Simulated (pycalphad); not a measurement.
Source of the numbers: pycalphad with the COST 507 light-alloy database (1999); pressure 1 atm. These are 1990s assessments: newer ones move some temperatures and phases. Diffusion is slow at the low end, where real alloys seldom reach equilibrium.

## Al-22.2W (at.%): equilibrium cooling sequence

```csv
T (°C),phases above,phases below
1433.7,AL2W + liquid,AL7W3 + liquid
1375.0,AL7W3 + liquid,AL77W23 + liquid
1331.0,AL77W23 + liquid,AL4W + AL77W23
1297.9,AL4W + AL77W23,AL4W + bcc
```

Changes were sought between steps of 50 K, so a narrower field can be missed. At the top of the range, 1577 °C, the alloy is not yet fully liquid: it holds liquid + AL2W.

Database names, with the compositions (at.%) that they take in these runs: AL2W: Al 67 W 33; AL7W3: Al 70 W 30; AL77W23: Al 77 W 23; AL4W: Al 80 W 20.
